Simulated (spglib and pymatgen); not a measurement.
Zr5Sn3S in P6₃/mcm

Space group P6₃/mcm (No. 193); a = b = 8.5576 Å, c = 5.9886 Å, α = β = 90.00°, γ = 120.00°

```csv
atom,site,symmetry,x,y,z
Zr,4d,3.2,0.3333,0.6667,0.0000
Zr,6g,m2m,0.2522,0.2522,0.2500
Sn,6g,m2m,0.6005,0.6005,0.2500
S,2b,-3.m,0.0000,0.0000,0.0000
```

What layers does a cut along (001) meet, and what is the surface unit cell?

Surface mesh 8.558 Å × 8.558 Å, angle 120.0°, area 63.42 Å². The stacking repeats (up to a lateral shift) every 5.989 Å. Layers (atoms within 0.1 Å grouped), per mesh:

```
layer  height (Å)    atoms  gap to next (Å)
-----  ----------  -------  ---------------
1            0.00  Sn3 Zr3             1.50
2            1.50    S Zr2             1.50
3            2.99  Sn3 Zr3             1.50
4            4.49    S Zr2             1.50
```

Coordinates from mp-1189510 of the Materials Project (computed, not measured). Worked out with spglib and pymatgen to 0.01 Å.
